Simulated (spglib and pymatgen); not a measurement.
```cif
data_N10Ta8
_chemical_formula_sum 'Ta8 N10'
_space_group_name_H-M_alt 'I4/m'
_space_group_IT_number 87
_space_group_name_Hall '-I 4'
_cell_length_a 6.87254
_cell_length_b 6.87254
_cell_length_c 4.27495
_cell_angle_alpha 90.000
_cell_angle_beta 90.000
_cell_angle_gamma 90.000
loop_
_atom_site_label
_atom_site_type_symbol
_atom_site_symmetry_multiplicity
_atom_site_Wyckoff_symbol
_atom_site_fract_x
_atom_site_fract_y
_atom_site_fract_z
_atom_site_occupancy
Ta1 Ta 8 h 0.39458 0.21718 0.00000 1
N1 N 2 b 0.00000 0.00000 0.50000 1
N2 N 8 h 0.09153 0.30904 0.00000 1
```

Compute the powder pattern for neutron radiation (λ = 1.5401 Å).

Simulated powder pattern, neutron, λ = 1.5401 Å (kinematic, ideal powder, no thermal factors, coherent scattering alone; the 30 strongest lines at most, above 1 %, up to 2θ = 90°):

```json
[
 {"2θ (°)": "18.23", "I/Imax (%)": "3.5", "hkl": "(110)"},
 {"2θ (°)": "24.50", "I/Imax (%)": "6.7", "hkl": "(101)"},
 {"2θ (°)": "25.90", "I/Imax (%)": "1.5", "hkl": "(200)"},
 {"2θ (°)": "35.95", "I/Imax (%)": "19", "hkl": "(211)+(121)"},
 {"2θ (°)": "36.95", "I/Imax (%)": "1.4", "hkl": "(220)"},
 {"2θ (°)": "41.50", "I/Imax (%)": "94", "hkl": "(130)+(310)"},
 {"2θ (°)": "42.23", "I/Imax (%)": "47", "hkl": "(002)"},
 {"2θ (°)": "46.35", "I/Imax (%)": "1.2", "hkl": "(112)"},
 {"2θ (°)": "52.51", "I/Imax (%)": "8.0", "hkl": "(231)+(321)"},
 {"2θ (°)": "57.35", "I/Imax (%)": "1.3", "hkl": "(222)"},
 {"2θ (°)": "59.45", "I/Imax (%)": "7.1", "hkl": "(411)+(141)"},
 {"2θ (°)": "60.14", "I/Imax (%)": "48", "hkl": "(420)+(240)"},
 {"2θ (°)": "60.70", "I/Imax (%)": "100", "hkl": "(132)+(312)"},
 {"2θ (°)": "66.99", "I/Imax (%)": "1.2", "hkl": "(103)"},
 {"2θ (°)": "72.10", "I/Imax (%)": "12", "hkl": "(341)+(501)"},
 {"2θ (°)": "73.12", "I/Imax (%)": "6.0", "hkl": "(213)+(123)"},
 {"2θ (°)": "76.22", "I/Imax (%)": "70", "hkl": "(422)+(242)"},
 {"2θ (°)": "78.06", "I/Imax (%)": "5.9", "hkl": "(521)+(251)"},
 {"2θ (°)": "84.86", "I/Imax (%)": "4.2", "hkl": "(233)+(323)"},
 {"2θ (°)": "89.65", "I/Imax (%)": "2.1", "hkl": "(161)+(611)"}
]
```

Structure: Materials Project mp-8046, relaxed with DFT. By spglib and pymatgen, symprec 0.01 Å.
